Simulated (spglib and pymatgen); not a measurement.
Space group Fm-3m (No. 225); a = b = c = 9.399 Å, α = β = γ = 90.00°

| atom | site | symmetry | x | y | z |
|---|---|---|---|---|---|
| Rb | 8c | -43m | 0.2500 | 0.2500 | 0.2500 |
| Sc | 4a | m-3m | 0.0000 | 0.0000 | 0.0000 |
| Tl | 4b | m-3m | 0.5000 | 0.5000 | 0.5000 |
| F | 24e | 4m.m | 0.0000 | 0.0000 | 0.2167 |

Task: Do the factor-group analysis of the Γ-point phonons.

Result: Point group m-3m, 10 atoms in the primitive cell, 30 modes. Γ = A1g + Eg + T1g + 2T2g + 5T1u + T2u. Acoustic: T1u. IR active: 4T1u. Raman active: A1g + Eg + 2T2g. Silent: T1g + T2u. (Labels as in phonopy's character tables, standard setting.)

The structure is the DFT-relaxed one (GGA, GGA+U or r2SCAN) of Materials Project entry mp-1113855. Worked out with spglib and pymatgen to 0.01 Å.
